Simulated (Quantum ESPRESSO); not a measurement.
## Quadrupole interaction in Rb₃YF₆ (changed cell)

```yaml
crystal:
  lattice:
    - [-3.62299, 3.62299, 4.72664]
    - [3.62299, -3.62299, 4.72664]
    - [3.62299, 3.62299, -4.72664]
  atoms:
    - { symbol: Rb, position: [0.25000, 0.75000, 0.50000] }
    - { symbol: Rb, position: [0.75000, 0.25000, 0.50000] }
    - { symbol: Rb, position: [0.50000, 0.50000, 0.00000] }
    - { symbol: Y, position: [0.00000, 0.00000, 0.00000] }
    - { symbol: F, position: [0.00000, 0.70000, 0.70000] }
    - { symbol: F, position: [0.00000, 0.30000, 0.30000] }
    - { symbol: F, position: [0.70000, 0.00000, 0.70000] }
    - { symbol: F, position: [0.30000, 0.00000, 0.30000] }
    - { symbol: F, position: [0.23113, 0.23113, 0.00000] }
    - { symbol: F, position: [0.76887, 0.76887, 0.00000] }
```
The cell was made here from a computed Materials Project entry: strained by -2 % along the unique axis and by +1 % across it, atoms relaxed (PBE without dispersion, pw.x of a modified build of Quantum ESPRESSO, symmetry kept). The parent is Rb3YF6 in I4/mmm; whether this form has been observed was not checked. Stability against distortions was not tested. The run has no spin polarisation.

Computed: field gradients by PBE PAW (JTH datasets; density from pw.x of Quantum ESPRESSO, gradients reconstructed from it by a script), 22.5 Ha, k-mesh 5×5×5 through Γ.

```json
[
 {"site": "Rb1 (atoms 1, 2)", "site symmetry": "-4m2", "Vzz (10²¹ V/m²)": "-10.83", "η_Q": "0.00", "∣C_Q∣ (MHz)": "72.2 (⁸⁵Rb)"},
 {"site": "Rb2 (atom 3)", "site symmetry": "4/mmm", "Vzz (10²¹ V/m²)": "-14.59", "η_Q": "0.00", "∣C_Q∣ (MHz)": "97.4 (⁸⁵Rb)"},
 {"site": "Y (atom 4)", "site symmetry": "4/mmm", "Vzz (10²¹ V/m²)": "1.67", "η_Q": "0.00", "∣C_Q∣ (MHz)": "–"},
 {"site": "F1 (atoms 5, 6, 7, 8)", "site symmetry": "m2m", "Vzz (10²¹ V/m²)": "-0.26", "η_Q": "0.72", "∣C_Q∣ (MHz)": "–"},
 {"site": "F2 (atoms 9, 10)", "site symmetry": "4mm", "Vzz (10²¹ V/m²)": "under 0.2", "η_Q": "–", "∣C_Q∣ (MHz)": "–"}
]
```

Quadrupole moments taken as inputs (sizes, barn, from the tables of PySCF and pymatgen): ⁸⁵Rb 0.276.

Convention: |Vzz| is the largest principal value, η_Q = (Vxx − Vyy)/Vzz, |C_Q| = |eQVzz/h|. Cores are frozen. Against all-electron runs on small test molecules, this scheme's |Vzz| missed by −6 to +4 % (−29 % in KF) on F. Rb, Y had no test against all-electron runs.
